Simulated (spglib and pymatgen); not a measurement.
Space group Pm-3m (No. 221); a = b = c = 3.881 Å, α = β = γ = 90.00°

```csv
atom,site,symmetry,x,y,z
Ti,1a,m-3m,0.0000,0.0000,0.0000
Zn,3c,4/mm.m,0.0000,0.5000,0.5000
```

### Question
How many optical modes are there at Γ, of which symmetry, and which show in IR and Raman spectra?

### Answer
Point group m-3m, 4 atoms in the primitive cell, 12 modes. Γ = 3T1u + T2u. Acoustic: T1u. IR active: 2T1u. Raman active: none. Silent: T2u. (Labels as in phonopy's character tables, standard setting.)

Coordinates from mp-21289 of the Materials Project (computed, not measured). Analysis: spglib and pymatgen, 0.01 Å.
